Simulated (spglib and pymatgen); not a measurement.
# Na$_{2}$SnF$_{6}$: one structure

```cif
data_F12Na4Sn2
_chemical_formula_sum 'Na4 Sn2 F12'
_space_group_name_H-M_alt 'P42/mnm'
_space_group_IT_number 136
_space_group_name_Hall '-P 4n 2n'
_cell_length_a 5.02261
_cell_length_b 5.02261
_cell_length_c 10.03062
_cell_angle_alpha 90.000
_cell_angle_beta 90.000
_cell_angle_gamma 90.000
loop_
_atom_site_label
_atom_site_type_symbol
_atom_site_symmetry_multiplicity
_atom_site_Wyckoff_symbol
_atom_site_fract_x
_atom_site_fract_y
_atom_site_fract_z
_atom_site_occupancy
Na1 Na 4 e 0.00000 0.00000 0.33620 1
Sn1 Sn 2 a 0.00000 0.00000 0.00000 1
F1 F 4 f 0.27917 0.27917 0.00000 1
F2 F 8 j 0.31226 0.31226 0.35374 1
```

Problem. With the formal charges Na +1, Sn +4, F -1, give the electrostatic site potentials and the Ewald energy per formula unit.

Solution. Ewald energy -123.11 eV per Na2SnF6 (-11878 kJ/mol). Potentials: Na (4e) -12.58 V, Sn (2a) -35.94 V, F (4f) 12.99 V, F (8j) 12.83 V (zero of potential: the cell average). This is the point-charge term alone, without repulsion, polarisation or covalency.

Structure: Materials Project mp-8081, relaxed with DFT. Analysis: spglib and pymatgen, 0.01 Å.
